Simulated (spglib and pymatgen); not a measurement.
**PtSe₂ in P-3m1**

Space group P-3m1 (No. 164); a = 3.7173 Å, b = 3.7173 Å, c = 5.8201 Å, α = 90.00°, β = 90.00°, γ = 120.00°

```
atom  site  symmetry       x       y       z
----  ----  --------  ------  ------  ------
Pt      1a      -3m.  0.0000  0.0000  0.0000
Se      2d       3m.  0.3333  0.6667  0.2254
```

In a 2×2×2 supercell of the conventional cell, repeated periodically, the Se atom at (0.3333, 0.6667, 0.2254) of the first cell is replaced by Sc; no atom relaxes.

Problem. What space group results, and how do the sites split?

Solution. Trigonal, point group 3m (order 6, from 12), Pearson symbol hP24. Sites in one of the equivalent settings:

Space group P3m1 (No. 156); a = 7.4346 Å, b = 7.4346 Å, c = 11.6401 Å, α = 90.00°, β = 90.00°, γ = 120.00°

```
atom  site  symmetry       x       y       z
----  ----  --------  ------  ------  ------
Pt      3d       .m.  0.3333  0.1667  0.0000
Pt      3d       .m.  0.3333  0.1667  0.5000
Pt      1b       3m.  0.3333  0.6667  0.0000
Pt      1b       3m.  0.3333  0.6667  0.5000
Se      3d       .m.  0.1667  0.3333  0.3873
Se      3d       .m.  0.1667  0.3333  0.8873
Se      1c       3m.  0.6667  0.3333  0.3873
Se      1c       3m.  0.6667  0.3333  0.8873
Sc      1a       3m.  0.0000  0.0000  0.1127
Se      1a       3m.  0.0000  0.0000  0.6127
Se      3d       .m.  0.5000  0.5000  0.1127
Se      3d       .m.  0.5000  0.5000  0.6127
```

The structure is the DFT-relaxed one (GGA, GGA+U or r2SCAN) of Materials Project entry mp-1115. By spglib and pymatgen, symprec 0.01 Å.
